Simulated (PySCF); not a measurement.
Br3Si, SMILES Br[Si](Br)Br, multiplicity 2.

Geometry optimised at PBE0-D3(BJ)/def2-SVP. The isomer is the one that the SMILES or the coordinates give; other isomers of the formula were not compared.

Level of theory: M06-2X/def2-TZVP (PySCF).

Gas-phase values at a fixed geometry.

```yaml
total_energy: -8012.16922 hartree
point_group: C3v
"α spin, highest occupied and lowest empty level": -7.86 and -0.23 eV
"β spin, highest occupied and lowest empty level": -9.79 and -2.99 eV
dipole_moment: 0.65 D
quadrupole, principal values (traceless, Buckingham form, about the centre of nuclear charge): -0.69, -0.69, 1.38 D·Å
mean_static_polarisability: 85.4 bohr³ (12.65 Å³)
polarisability_principal_values: 62.1, 97.1, 97.1 bohr³
"⟨S²⟩": 0.753 (pure state 0.75)
```
